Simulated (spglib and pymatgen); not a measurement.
Ce11(Ni2Ge3)2 in C2/m

```cif
data_Ce22Ge12Ni8
_chemical_formula_sum 'Ce22 Ni8 Ge12'
_space_group_name_H-M_alt 'C2/m'
_space_group_IT_number 12
_space_group_name_Hall '-C 2y'
_cell_length_a 17.83112
_cell_length_b 4.23123
_cell_length_c 13.68982
_cell_angle_alpha 90.000
_cell_angle_beta 107.305
_cell_angle_gamma 90.000
loop_
_space_group_symop_operation_xyz
  'x, y, z'
  '-x, -y, -z'
  '-x, y, -z'
  'x, -y, z'
  'x+1/2, y+1/2, z'
  '-x+1/2, -y+1/2, -z'
  '-x+1/2, y+1/2, -z'
  'x+1/2, -y+1/2, z'
loop_
_atom_site_label
_atom_site_type_symbol
_atom_site_symmetry_multiplicity
_atom_site_Wyckoff_symbol
_atom_site_fract_x
_atom_site_fract_y
_atom_site_fract_z
_atom_site_occupancy
Ce1 Ce 4 i 0.09640 0.00000 0.28300 1
Ce2 Ce 4 i 0.44990 0.00000 0.37210 1
Ce3 Ce 4 i 0.21620 0.00000 0.59980 1
Ce4 Ce 4 i 0.14240 0.00000 0.84860 1
Ce5 Ce 4 i 0.15840 0.50000 0.09270 1
Ce6 Ce 2 a 0.00000 0.00000 0.00000 1
Ni1 Ni 4 i 0.06000 0.00000 0.47510 1
Ni2 Ni 4 i 0.24780 0.00000 0.04930 1
Ge1 Ge 4 i 0.26280 0.00000 0.23640 1
Ge2 Ge 4 i 0.37100 0.00000 0.54910 1
Ge3 Ge 4 i 0.48570 0.00000 0.15120 1
```

Task: How many optical modes are there at Γ, of which symmetry, and which show in IR and Raman spectra?

Result: Point group 2/m, 21 atoms in the primitive cell, 63 modes. Γ = 20Ag + 10Bg + 11Au + 22Bu. Acoustic: Au + 2Bu. IR active: 10Au + 20Bu. Raman active: 20Ag + 10Bg. Silent: none. (Labels as in phonopy's character tables, standard setting.)

Task: State what symmetry allows for the dielectric, piezoelectric and elastic tensors.

Result: 
```
Property                                                                                                    Result
------------------------  ----------------------------------------------------------------------------------------
Point group                                                                                                    2/m
Centre of inversion                                                                                            yes
Chiral (Sohncke) group                                                                                          no
Spontaneous polarisation                                                                                 forbidden
Dielectric tensor                                                       4 independent; non-zero ε11, ε22, ε33, ε13
Piezoelectric tensor                                                                                      all zero
Elastic tensor            13 independent; non-zero C11, C12, C13, C15, C22, C23, C25, C33, C35, C44, C46, C55, C66
```

(Cartesian frame: b along y, a along x; Voigt indices.)

Coordinates from mp-1213990 of the Materials Project (computed, not measured). Analysis: spglib and pymatgen, 0.01 Å.
